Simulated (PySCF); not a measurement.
C4H4BrF, SMILES CC(Br)=C=CF.

Geometry: r2SCAN-D4/def2-SVP. The structure was generated by enumeration, and PubChem lists no compound with its InChIKey, so it may never have been made.

Two levels are set side by side: PBE/def2-TZVP (PySCF) and r2SCAN/def2-TZVP (PySCF). Same geometry, gas phase. Differences are taken from unrounded values.

```
quantity                     r2SCAN    PBE  PBE minus r2SCAN
---------------------------  ------  -----  ----------------
orbital gap (eV)               4.79   4.40             -0.39
highest occupied level (eV)   -6.64  -6.40              0.24
lowest empty level (eV)       -1.85  -2.00             -0.15
dipole moment (D)              2.03   1.92             -0.11
mean polarisability (bohr³)    74.4   75.9               1.5
```

Rough cost on one machine, each run with all the roots and properties that it gave: r2SCAN against PBE about 4 times.
